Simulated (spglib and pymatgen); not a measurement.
Ba2NaReO6 in Fm-3m

```cif
data_Ba8Na4O24Re4
_chemical_formula_sum 'Na4 Ba8 Re4 O24'
_space_group_name_H-M_alt 'Fm-3m'
_space_group_IT_number 225
_space_group_name_Hall '-F 4 2 3'
_cell_length_a 8.42131
_cell_length_b 8.42131
_cell_length_c 8.42131
_cell_angle_alpha 90.000
_cell_angle_beta 90.000
_cell_angle_gamma 90.000
loop_
_atom_site_label
_atom_site_type_symbol
_atom_site_symmetry_multiplicity
_atom_site_Wyckoff_symbol
_atom_site_fract_x
_atom_site_fract_y
_atom_site_fract_z
_atom_site_occupancy
Na1 Na 4 a 0.00000 0.00000 0.00000 1
Ba1 Ba 8 c 0.25000 0.25000 0.25000 1
Re1 Re 4 b 0.50000 0.50000 0.50000 1
O1 O 24 e 0.00000 0.00000 0.27394 1
```

Q: How many optical modes are there at Γ, of which symmetry, and which show in IR and Raman spectra?

A: Point group m-3m, 10 atoms in the primitive cell, 30 modes. Γ = A1g + Eg + T1g + 2T2g + 5T1u + T2u. Acoustic: T1u. IR active: 4T1u. Raman active: A1g + Eg + 2T2g. Silent: T1g + T2u. (Labels as in phonopy's character tables, standard setting.)

Structure: Materials Project mp-6798, relaxed with DFT. Analysis: spglib and pymatgen, 0.01 Å.
